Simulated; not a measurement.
**Sensitivity of a calculation on PtRh (Fd-3m, 4 atoms in the cell) to its settings**

```xyz
4
Lattice="0.0000 3.0047 3.0047 3.0047 0.0000 3.0047 3.0047 3.0047 0.0000" Properties=species:S:1:pos:R:3 pbc="T T T"
Rh     4.5071     4.5071     4.5071
Rh     3.0047     3.0047     3.0047
Pt     0.0000     0.0000     0.0000
Pt     1.5024     1.5024     1.5024
```

Base run A: PBE, self-consistent single point.

Its settings: basis.ecutwfc = 30.9 Ry; kpoints.mp_grid.grid = 13 13 13; hamiltonian.xc = pbe; hamiltonian.pseudopotentials = {kind: paw} (the program's default PAW files); scf.occupations.method = methfessel_paxton; scf.occupations.width = 0.02 Ry.

The starting cell was generated: these elements placed on a structure prototype, without a prior relaxation; it need not be a known phase or ordering of this composition. Its lattice was rescaled by a random factor within 2.5 % of one. Spin polarisation is off. In the base run, with a pressure of about 35 GPa the cell is away from its equilibrium volume at this level. The program's pressure includes its estimate of the finite-basis (Pulay) stress.

ΔF is the free energy per atom less that of run A. 

Run A gave: pressure (GPa) 35.30.

Runs:
- B: scf.occupations.width: 0.02 Ry → 0.0073 Ry
- C: scf.occupations.width: 0.02 Ry → 0.0147 Ry
- D: scf.convergence.dr2_threshold: default (1e-07 eV) → 1e-12 eV
- E: scf.mixing.algorithm: default (the program chose MSR1) → broyden; scf.mixing.beta: default → 0.3
- F: scf.mixing.algorithm: default (the program chose MSR1) → broyden; scf.mixing.ndim: default → 20

Task: What does run B change against A?

Result: The free energy falls by 2.4 meV/atom and the pressure moves little (35.30 to 35.29 GPa).

Task: What does run C change against A?

Result: The free energy falls by 1.1 meV/atom and the pressure hardly changes (35.30 to 35.28 GPa).

```
run  ΔF (meV/atom)  pressure (GPa)
---  -------------  --------------
A             0.00           35.30
B             -2.4           35.29
C            -1.07           35.28
D             0.00           35.30
E             0.00           35.30
F             0.00           35.30
```

Keys are those of the program.
